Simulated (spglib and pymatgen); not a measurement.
Space group P6₃/mmc (No. 194); a = b = 5.0321 Å, c = 8.2109 Å, α = β = 90.00°, γ = 120.00°

| atom | site | symmetry | x | y | z |
|---|---|---|---|---|---|
| Zr | 4f | 3m. | 0.3333 | 0.6667 | 0.0655 |
| Ga | 2a | -3m. | 0.0000 | 0.0000 | 0.0000 |
| Fe | 6h | mm2 | 0.3446 | 0.1723 | 0.2500 |

The cell is strained by -2 % along [110]; perpendicular directions and fractional coordinates are kept.

Q: What space group results, and how do the sites split?

A: Orthorhombic, point group mmm (order 8, from 24), Pearson symbol oS24. Geometry alone; nothing is said of energy. Sites in one of the equivalent settings:

Space group Cmcm (No. 63); a = 4.931 Å, b = 8.716 Å, c = 8.211 Å, α = β = γ = 90.00°

```tsv
atom	site	symmetry	x	y	z
Zr	8f	m..	0.0000	0.3333	0.0655
Ga	4a	2/m..	0.0000	0.0000	0.0000
Fe	4c	m2m	0.0000	0.1723	0.7500
Fe	8g	..m	0.2585	0.0862	0.2500
```

The structure is the DFT-relaxed one (GGA, GGA+U or r2SCAN) of Materials Project entry mp-1102059. (spglib and pymatgen; tolerance 0.01 Å.)
